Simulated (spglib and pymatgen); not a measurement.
**Ti5Se4: a form to analyse**

```
CELL_PARAMETERS angstrom
     -4.84500     4.84500     1.75060
      4.84500    -4.84500     1.75060
      4.84500     4.84500    -1.75060
ATOMIC_POSITIONS crystal
  Ti 0.00000 0.00000 0.00000
  Ti 0.69362 0.37215 0.06577
  Ti 0.30638 0.62785 0.93423
  Ti 0.62785 0.69362 0.32147
  Ti 0.37215 0.30638 0.67853
  Se 0.94179 0.27149 0.21328
  Se 0.05821 0.72851 0.78672
  Se 0.72851 0.94179 0.67030
  Se 0.27149 0.05821 0.32970
```

### Question
Give the reciprocal lattice vectors (with 2π) and the volume of the Brillouin zone.

### Answer
rows in 1/Å:
```
0.0000  0.6484  1.7946
0.6484  0.0000  1.7946
0.6484  0.6484  0.0000
```

Zone volume 1.509 Å⁻³.

### Question
How many irreducible k-points remain of a Γ-centred 10×10×10 mesh, with time reversal?

### Answer
144 of 1000.

The structure is the DFT-relaxed one (GGA, GGA+U or r2SCAN) of Materials Project entry mp-11765. By spglib and pymatgen, symprec 0.01 Å.
